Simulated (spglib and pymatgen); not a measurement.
## Nd2CdAu2 in P4/mbm

```cif
data_Au4Cd2Nd4
_chemical_formula_sum 'Nd4 Cd2 Au4'
_space_group_name_H-M_alt 'P4/mbm'
_space_group_IT_number 127
_space_group_name_Hall '-P 4 2ab'
_cell_length_a 8.05106
_cell_length_b 8.05106
_cell_length_c 3.90135
_cell_angle_alpha 90.000
_cell_angle_beta 90.000
_cell_angle_gamma 90.000
loop_
_atom_site_label
_atom_site_type_symbol
_atom_site_symmetry_multiplicity
_atom_site_Wyckoff_symbol
_atom_site_fract_x
_atom_site_fract_y
_atom_site_fract_z
_atom_site_occupancy
Nd1 Nd 4 h 0.32835 0.17165 0.50000 1
Cd1 Cd 2 a 0.00000 0.00000 0.00000 1
Au1 Au 4 g 0.12830 0.37170 0.00000 1
```

Q: Do the factor-group analysis of the Γ-point phonons.

A: Point group 4/mmm, 10 atoms in the primitive cell, 30 modes. Γ = 2A1g + 2A2g + 2B1g + 2B2g + 2Eg + A1u + 3A2u + 2B1u + 6Eu. Acoustic: A2u + Eu. IR active: 2A2u + 5Eu. Raman active: 2A1g + 2B1g + 2B2g + 2Eg. Silent: 2A2g + A1u + 2B1u. (Labels as in phonopy's character tables, standard setting.)

Q: Which tensor components does the point group allow?

A: 
| Property | Result |
|---|---|
| Point group | 4/mmm |
| Centre of inversion | yes |
| Chiral (Sohncke) group | no |
| Spontaneous polarisation | forbidden |
| Dielectric tensor | 2 independent; non-zero ε11, ε22, ε33 |
| Piezoelectric tensor | all zero |
| Elastic tensor | 6 independent; non-zero C11, C12, C13, C22, C23, C33, C44, C55, C66 |

(Cartesian frame: a along x, b in the xy plane; Voigt indices.)

The structure is the DFT-relaxed one (GGA, GGA+U or r2SCAN) of Materials Project entry mp-1207149. Analysis: spglib and pymatgen, 0.01 Å.
